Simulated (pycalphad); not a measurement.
Source of the numbers: pycalphad with the COST 507 light-alloy database (1999); pressure 1 atm. These are 1990s assessments: newer ones move some temperatures and phases. Phase fractions are per mole of atoms.

Problem. Compare equilibrium and Scheil-Gulliver solidification of Al-59.6Zn (at.%).

Solution. Both start at the liquidus, 764 K. In full equilibrium the last liquid goes at 678 K (range 86 K), and at 675 K the alloy holds FCC_A1. With no diffusion in the solid (Scheil-Gulliver, steps of 2 K) the liquid lasts to an invariant point at 654 K (range 110 K), where the last 0.39 of it freezes; the solid then holds FCC_A1 0.72, HCP_ZN 0.28.

| last step ahead of the change, T (K) | liquid left there | liquid composition there (at.%) | solids forming below it |
|---|---|---|---|
| 764 | 1.00 | 59.6 Zn | FCC_A1 |
| 654 | 0.39 | 88.3 Zn | FCC_A1 + HCP_ZN |
Solids once formed stay as they are in this model, so peritectic reactions do not proceed; the changes are located to one step.

FCC_A1 is fcc; HCP_ZN is hcp (Zn).
